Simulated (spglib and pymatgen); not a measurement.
Space group P6₃/mmc (No. 194); a = b = 7.020 Å, c = 13.092 Å, α = β = 90.00°, γ = 120.00°

| atom | site | symmetry | x | y | z |
|---|---|---|---|---|---|
| Mn | 2a | -3m. | 0.0000 | 0.0000 | 0.0000 |
| Nb | 2b | -6m2 | 0.0000 | 0.0000 | 0.2500 |
| Nb | 6h | mm2 | 0.5094 | 0.0188 | 0.2500 |
| Se | 4f | 3m. | 0.6667 | 0.3333 | 0.1172 |
| Se | 12k | .m. | 0.1690 | 0.3379 | 0.1249 |

Primitive lattice vectors (Å):
```
 7.0205   0.0000   0.0000
-3.5102   6.0799   0.0000
 0.0000   0.0000  13.0915
```

Give the reciprocal lattice vectors (with 2π) and the volume of the Brillouin zone.

rows in 1/Å:
```
0.8950  0.5167  0.0000
0.0000  1.0334  0.0000
0.0000  0.0000  0.4799
```

Zone volume 0.4439 Å⁻³.

How many irreducible k-points remain of a Γ-centred 4×4×2 mesh, with time reversal?

8 of 32.

Give a standard band path and its points in this reciprocal basis.

One answer among several that fit: the path of Hinuma et al. (seekpath, lattice type hP2): Γ–M, M–K, K–Γ, Γ–A, A–L, L–H, H–A, L–M, H–K.

```json
[
 {"point": "Γ", "k1": "0.0000", "k2": "0.0000", "k3": "0.0000"},
 {"point": "M", "k1": "0.5000", "k2": "0.0000", "k3": "0.0000"},
 {"point": "K", "k1": "0.3333", "k2": "0.3333", "k3": "0.0000"},
 {"point": "A", "k1": "0.0000", "k2": "0.0000", "k3": "0.5000"},
 {"point": "L", "k1": "0.5000", "k2": "0.0000", "k3": "0.5000"},
 {"point": "H", "k1": "0.3333", "k2": "0.3333", "k3": "0.5000"}
]
```

Structure: Materials Project mp-1193575, relaxed with DFT. Analysis: spglib and pymatgen, 0.01 Å.
